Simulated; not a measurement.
Output of an unnamed-code run (abridged):

```
WARN dft: RAYON_NUM_THREADS=1 ignored (pool sized by the plan → 1); use --threads N
Pseudopotentials: kind: paw
Pseudopotential: Cd, paw, valence charge 20
Pseudopotential: S, paw, valence charge 6
Crystal: 2 atoms, lattice volume = 50.978 Å³
Basis set: ecut = 420 eV, 965 PW (Γ), exchange–correlation on 60×60×60 points (8 copies of the dense FFT grid, shifted against one another)
Bands: 17, of which v1, the nominal top of the filled ones, is band 13 counted from 1 (12 counted from 0)
Symmetry: 1 space group operations
Space group: P1 (ITA 1), of the structure as read, at distance tolerance 3.7e-5 Å
k-points: 172 of 343 (time reversal used)
Initial density: superposition of atomic densities (neutral atoms: chi_scale 0, normalization atom), corrected by the library's trained network
Initial wavefunctions: pseudopotential atomic-orbital guess
Eigensolver: davidson
Functional: x = pbe(κ = 0.804, μ = 0.2195149727645171), c = pbe(β = 0.06672455060314922)
SCF iter   1: F=—  HF=-9157.818056 eV  |F-HF|=—  |Δ(HF+E_count)|=         —  Δρ=5.84e-4  dr2=2.48e-4  ethr=1.77e-3  ⟨swp⟩=5.5  Hψ=14554  notcnv=0
all-band conjugate gradients solve this SCF's bands
preconditioner: auto → none
SCF iter   2: F=—  HF=-9157.818692 eV  |F-HF|=—  |Δ(HF+E_count)|=   6.37e-4  Δρ=3.26e-4  dr2=3.17e-5  ethr=9.52e-7  ⟨swp⟩=2.5  Hψ=6681  notcnv=0
SCF iter   3: F=—  HF=-9157.818713 eV  |F-HF|=—  |Δ(HF+E_count)|=   2.05e-5  Δρ=1.15e-4  dr2=3.11e-6  ethr=1.22e-7  ⟨swp⟩=2.0  Hψ=4334  notcnv=0
SCF iter   4: F=—  HF=-9157.818731 eV  |F-HF|=—  |Δ(HF+E_count)|=   1.85e-5  Δρ=3.51e-5  dr2=2.81e-7  ethr=1.20e-8  ⟨swp⟩=2.0  Hψ=4472  notcnv=0
iter 5 did not close the SCF: its close was put off for the readings that it lacked (scf_convergence_deferred on its scf_iter line)
SCF iter   5: F=-9157.818733 eV  HF=-9157.818733 eV  |F-HF|=4.91e-8  |Δ(HF+E_count)|=   2.20e-6  Δρ=6.03e-6  dr2=2.31e-8  ethr=1.08e-9  ⟨swp⟩=2.0  Hψ=4472  notcnv=0
SCF iter   6: F=-9157.818734 eV  HF=-9157.818734 eV  |F-HF|=2.90e-9  |Δ(HF+E_count)|=   5.92e-8  Δρ=2.34e-6  dr2=2.08e-9  ethr=8.90e-11  ⟨swp⟩=2.0  Hψ=10320  notcnv=0
SCF 1 converged in 6 iterations: F = -9157.818734 eV  dr2 = 2.08e-9
SCF converged after 6 iterations
Free energy (F): -9157.818734 eV
Harris-Foulkes:  -9157.818734 eV  (|F-HF|=2.90e-9)
Internal energy: -9157.818733 eV  (E = F + TS)
E sigma→0 (E₀):  -9157.818733 eV
Entropy (-TS):   -0.000000 eV (-0.000 meV/atom)
Fermi energy:    7.113126 eV
--- Per-component energies (eV) ---
  E_band       = -514.709598
  E_kinetic    = 611.359725
  E_local      = -4052.662940  (includes V_loc(G=0)·N_el)
  E_nonlocal   = 62.170234
  E_hartree    = 1859.308430
  E_xc         = -273.656443
  E_vxc        = -308.785378  (∫ρ·V_xc dr)
  E_paw        = -4683.839500  (= ΣΔE_a)
  E_vpaw       = -545.407407  (= ΣTr[D̂ρ^β])
  E_aug_tail   = 0.000016  (compensation charges beyond the density's cutoff)
  E_ewald      = -2680.498255
  E_smearing   = -0.000000  (= −TS)
  E_closure    = 0.000000  (closes the sum)
  Σ components = -9157.818734   (vs F -9157.818734, Δ=0.00e0)
--- Forces (eV/Å), atoms counted from 1 ---
  atom   1  Cd    -0.02470606     0.20790952     0.08660970
  atom   2  S      0.02470558    -0.20790175    -0.08660669
  max |Σ_I F_I| component: 7.77e-6 eV/Å
--- Stress (GPa, compression-positive) ---
        1.233638      -0.348593      -0.842884
       -0.348593       1.178554       0.087551
       -0.842884       0.087551       1.224565
  P = ⅓ Tr σ = 1.2123 GPa (12.123 kbar)
  The stress holds the Pulay correction. Without it, at fixed plane waves, as pw.x and ABINIT print it: P = 1.1765 GPa
--- Band table (eV; the first three rows and the last of 172) ---
  k-point 0: bands = ["-94.7190", "-55.7924", "-55.7909", "-55.7896", "-5.6726", "-1.1297", "-1.0961", "-1.0661", "-0.6533", "-0.6527", "6.5132", "6.5363", "6.5473", "7.6225", "13.0531", "13.0622", "13.0860"]
  k-point 1: bands = ["-94.7190", "-55.7924", "-55.7909", "-55.7897", "-5.5965", "-1.0939", "-1.0457", "-1.0274", "-0.6545", "-0.6540", "5.3177", "6.3635", "6.4072", "8.6043", "12.7599", "13.2745", "13.3453"]
  k-point 2: bands = ["-94.7190", "-55.7924", "-55.7911", "-55.7898", "-5.4244", "-1.0295", "-0.9956", "-0.7837", "-0.6476", "-0.6432", "3.6996", "6.0337", "6.1166", "9.3863", "12.9273", "13.5136", "13.6892"]
  k-point 171: bands = ["-94.7190", "-55.7925", "-55.7911", "-55.7901", "-5.2357", "-0.9461", "-0.9316", "-0.6476", "-0.6307", "-0.2604", "2.3785", "5.1676", "5.6363", "10.2567", "12.7385", "14.0027", "14.1254"]
```

The structure:

```
CELL_PARAMETERS angstrom
      0.00000     2.94295     2.94295
      2.94295     0.00000     2.94295
      2.94295     2.94295     0.00000
ATOMIC_POSITIONS crystal
  Cd 0.99446 0.00244 0.99792
  S  0.25554 0.24756 0.25208
```

Write an input that gives this output.

Other spellings and defaults could give the same log, and not every line can be read from it. The input that was run (DFT, PBE, plane waves, default PAW files):

Input for the unnamed code:
```yaml
# CdS
crystal:
  lattice:
    - [0.000000, 2.942955, 2.942955]
    - [2.942955, 0.000000, 2.942955]
    - [2.942955, 2.942955, 0.000000]
  atoms:
    - { symbol: Cd, position: [-0.005536, 0.002441, -0.002080] }
    - { symbol: S, position: [0.255536, 0.247559, 0.252080] }
basis:
  ecutwfc: 420.0
kpoints:
  mp_grid: { grid: [7, 7, 7] }
hamiltonian:
  xc: pbe
  pseudopotentials: { kind: paw }
scf:
  occupations: { method: fermi_dirac, width: 0.05 }
output:
  forces: true
  eigenvalues: true
  stress: true
```

The starting cell comes from a database of computed structures (which also holds hypothetical and non-ambient phases and stackings), without a prior relaxation at this level. Its atoms were displaced at random from the sites of space group no. 216. The unnamed code's pressure includes its estimate of the finite-basis (Pulay) stress.

The unnamed code is a first-principles code.
